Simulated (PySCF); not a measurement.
Gas-phase reaction: 2 C₂HF + C₄H₁₀ (n-butane) + F₂ → 4 CH₂CHF

Method: PySCF energies plus ideal-gas RRHO corrections (1 bar). † marks an energy on the PBE0/def2-TZVP geometry and frequencies; other levels use their own. MP2 freezes the core. 6-31G* has spherical d functions here. All species are closed-shell singlets. MP2 isn't extrapolated to the basis-set limit.

```csv
level,"ΔH°(298 K), kJ"
HF/6-31G*,(withheld)
HF/def2-TZVP†,-732
M06-2X/def2-TZVP†,(withheld)
MP2/def2-TZVPP†,-642
PBE0/def2-TZVP,-670
LDA/def2-TZVP†,-673
ωB97M-V/def2-TZVP†,(withheld)
```

Problem. What belongs in the gaps?

Solution. 
- HF/6-31G*, ΔH°(298 K), kJ: -700
- M06-2X/def2-TZVP†, ΔH°(298 K), kJ: -667
- ωB97M-V/def2-TZVP†, ΔH°(298 K), kJ: -665
